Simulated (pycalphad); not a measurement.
## Phase fractions of Ti-26.82Fe (wt.%)

Computed with pycalphad from the COST 507 light-alloy database (1999), at 1 atm. The data set is of 1999 and partly superseded. Amounts are mole fractions of atoms. Kinetics are ignored, which matters at the lower temperatures.

```
T (°C)  liquid    bcc   FETI    hcp
------  ------  -----  -----  -----
1197     1.000      -      -      -
1117     0.624  0.376      -      -
1037         -  0.928  0.072      -
957          -  0.873  0.127      -
877          -  0.825  0.175      -
797          -  0.784  0.216      -
717          -  0.747  0.253      -
637          -  0.714  0.286      -
557          -      -  0.477  0.523
477          -      -  0.478  0.522
397          -      -  0.478  0.522
317          -      -  0.478  0.522
237          -      -  0.478  0.522
```

Database names, with the compositions (at.%) that they take in these runs: FETI: Ti 50 Fe 50.
